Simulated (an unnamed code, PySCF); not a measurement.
C₂H₃N, SMILES [N+](#[C-])C.

Coordinates come from a PBE0-D3(BJ)/def2-TZVP optimisation.

Vertical ionisation energy (IE) and electron affinity (EA) in eV. Rows of orbital energies are one-electron estimates. Where ΔSCF, EOM or ADC give a negative EA the extra electron is unbound and the value depends on the basis.

```csv
level,IE,EA
"−ε(HOMO), −ε(LUMO), CAM-B3LYP/def2-TZVPD (PySCF)",10.28,-0.60
"−ε(HOMO), −ε(LUMO), PBE/def2-TZVPD (PySCF)",7.09,0.51
"ΔSCF, PBE0/def2-TZVPD (unnamed code), final states of multiplicity 2 and 2",11.24,-1.05
"ΔSCF, PBE/def2-TZVPD (unnamed code), final states of multiplicity 2 and 2",11.16,-0.95
```

### Question
What vertical singlet–triplet gap does ΔSCF give with PBE0/def2-TZVPD (unnamed code) and with PBE/def2-TZVPD (unnamed code)? (Estimate from the structure and the level; the computed values follow.)

### Answer
5.83 and 5.86 eV (triplet above singlet where positive).
